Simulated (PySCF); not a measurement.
Gas-phase reaction: WF₅OH + H₂O₂ ⇌ WO₃ + 3 H + 5 F

Method: PySCF energies (xtb for GFN2) plus ideal-gas RRHO corrections (1 bar). † marks an energy on the PBE0/def2-TZVP geometry and frequencies; other levels use their own. CCSD(T) freezes the core. Open shells (unrestricted): H (multiplicity 2), F (multiplicity 2); the rest are closed-shell singlets. GFN2 has no spin-polarisation term. Spin-orbit splitting is ignored; it lowers the true energy and changes the entropy of F. W: scalar-relativistic def2 core potential, no spin-orbit coupling. WF₅OH: computed as isolated molecules; such fragments, hydroxides, amides, oligomers or adducts are transient or little studied in the gas. CCSD(T) isn't extrapolated to the basis-set limit. Warning, large T1 diagnostic: WF₅OH, WO₃ (CCSD(T)/def2-SVP†). Warning, point group unlike the PBE0 one: H₂O₂, WF₅OH (GFN2-xTB).

PBE0/def2-SVP† gives ΔH°(298 K) = 2553 kJ.

What do BLYP/def2-TZVP†, CCSD(T)/def2-SVP†, GFN2-xTB give?

BLYP/def2-TZVP†: 2564 kJ; CCSD(T)/def2-SVP†: 2382 kJ; GFN2-xTB: 3369 kJ. For scale, ΔH°(298 K) is 2553 kJ at this level, 2602 kJ at ωB97M-V/def2-TZVP†, and runs from 1801 to 3369 kJ over the 17 levels computed.
